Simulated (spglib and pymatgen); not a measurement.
**ErGaCo in Pnma**

Space group Pnma (No. 62); a = 6.577 Å, b = 4.088 Å, c = 7.508 Å, α = β = γ = 90.00°

```tsv
atom	site	symmetry	x	y	z
Er	4c	.m.	0.0250	0.2500	0.8164
Ga	4c	.m.	0.1529	0.2500	0.4372
Co	4c	.m.	0.2730	0.2500	0.1207
```

The cell is strained by -2 % along [100]; perpendicular directions and fractional coordinates are kept.

**Question.** Give the symmetry of the changed crystal and its independent sites.

**Answer.** Orthorhombic, point group mmm (order 8, from 8), Pearson symbol oP12. Sites in one of the equivalent settings:

Space group Pnma (No. 62); a = 6.4456 Å, b = 4.0884 Å, c = 7.5077 Å, α = β = γ = 90.00°

```tsv
atom	site	symmetry	x	y	z
Er	4c	.m.	0.0250	0.2500	0.8164
Ga	4c	.m.	0.1529	0.2500	0.4372
Co	4c	.m.	0.2730	0.2500	0.1207
```

The structure is the DFT-relaxed one (GGA, GGA+U or r2SCAN) of Materials Project entry mp-11433. (spglib and pymatgen; tolerance 0.01 Å.)
